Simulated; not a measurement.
Relaxation of cell and atoms of BaMgF4 (P1, 12 atoms in the cell) at several settings

```yaml
crystal:
  lattice:
    - [2.08093, -7.10175, 0.00000]
    - [2.08093, 7.10175, 0.00000]
    - [0.00000, 0.00000, 5.76609]
  atoms:
    - { symbol: Ba, position: [0.10644, 0.82822, 0.26587] }
    - { symbol: Ba, position: [0.89982, 0.18266, 0.74329] }
    - { symbol: Mg, position: [0.59744, 0.39602, 0.74720] }
    - { symbol: Mg, position: [0.41774, 0.61535, 0.27495] }
    - { symbol: F, position: [0.67585, 0.30013, 0.52261] }
    - { symbol: F, position: [0.32558, 0.68270, 0.46154] }
    - { symbol: F, position: [0.32782, 0.70338, 0.00463] }
    - { symbol: F, position: [0.66880, 0.29108, 0.97768] }
    - { symbol: F, position: [0.51181, 0.51280, 0.50403] }
    - { symbol: F, position: [0.49073, 0.49937, 0.98478] }
    - { symbol: F, position: [0.07563, 0.91763, 0.76277] }
    - { symbol: F, position: [0.90235, 0.07068, 0.25066] }
```

Base: the program with PBEsol, default PAW files made with PBE. Its settings: kpoints.mp_grid.grid = 4 4 3; hamiltonian.xc = pbesol; hamiltonian.pseudopotentials = {kind: paw} (the program's default PAW files); scf.occupations.method = gaussian; scf.occupations.width = 0.0007 Ry. Starting volume 14.20 Å³ per atom.

Each line gives the change from the base single point and the result:

- relax: default → cell and atoms: pressure 0.00 GPa; largest force (vector length) 0.001 eV/Å; final cell a = b = 7.5656 Å, c = 5.8227 Å, α = β = 90.00°, γ = 148.63°; final volume per atom 14.46 Å³; relaxation steps 13; free energy against the base single point -157.6 meV/atom.
- relax: default → cell and atoms; relax.cell.p_target: default → 10 GPa: pressure 10.01 GPa; largest force (vector length) 0.010 eV/Å; final cell a = b = 6.9689 Å, c = 5.5333 Å, α = 90.01°, β = 89.99°, γ = 146.48°; final volume per atom 12.37 Å³; relaxation steps 15; free energy against the base single point -95.1 meV/atom.

The starting cell comes from a database of computed structures (which also holds hypothetical and non-ambient phases and stackings), without a prior relaxation at this level. Its atoms were displaced at random from the sites of space group no. 63. In the base run, forces exceed 1 eV/Å. The program's pressure includes its estimate of the finite-basis (Pulay) stress.

Left out of this page: 1 run of the series held back from this collection.

Keys are those of the program.
